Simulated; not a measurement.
Species: sum formula H2GeO2 (charge -1, doublet). 
Structure (B3LYP-D3(BJ)/def2-TZVP minimum search):
```xyz
5

Ge    -0.0803    -0.0382     0.4889
O      0.5638    -1.2818    -0.8336
H      1.2247    -0.7893    -1.3335
O     -0.3012     1.4068    -0.7654
H     -0.7565     1.0123    -1.5180
```
Charge -1, spin multiplicity 2.

Q: Give the harmonic wavenumbers at B3LYP-D3(BJ)/def2-TZVP (finite differences of forces, unscaled).

A: 59, 200, 386, 469, 517, 787, 830, 3778, 3782 cm⁻¹. Zero-point energy 15.5 kcal/mol.

Q: From these and the geometry, give the ideal-gas thermochemistry at 298.15 K and 1 atm (rigid rotor, harmonic oscillator).

A: Point group C2, rotational symmetry number 2. Rotational constants 11.56, 7.49, 4.619 GHz. S(trans) 39.91, S(rot) 22.82, S(vib) 9.40, S(elec, spin only) 1.38, S 73.5 cal/(mol K). H(298) - H(0) 3.82 kcal/mol; G - E(el) -2.6 kcal/mol.
